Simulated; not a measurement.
Na in Fd-3m

Space group Fd-3m, origin choice 1 (No. 227); a = 7.649 Å, b = 7.649 Å, c = 7.649 Å, α = 90.00°, β = 90.00°, γ = 90.00°

| atom | site | symmetry | x | y | z |
|---|---|---|---|---|---|
| Na | 8a | -43m | 0.0000 | 0.0000 | 0.0000 |

### Question
Expand the sites to the full conventional cell.

### Answer
8 atoms, in fractional coordinates:

| atom | x | y | z |
|---|---|---|---|
| Na | 0.0000 | 0.0000 | 0.0000 |
| Na | 0.0000 | 0.5000 | 0.5000 |
| Na | 0.2500 | 0.2500 | 0.2500 |
| Na | 0.2500 | 0.7500 | 0.7500 |
| Na | 0.5000 | 0.0000 | 0.5000 |
| Na | 0.5000 | 0.5000 | 0.0000 |
| Na | 0.7500 | 0.2500 | 0.7500 |
| Na | 0.7500 | 0.7500 | 0.2500 |

Relaxed structure: r2SCAN, not spin-polarised, no dispersion term. This is a model phase: the elements were set into a structure type, and it need not exist. Analysis: spglib and pymatgen, 0.01 Å.
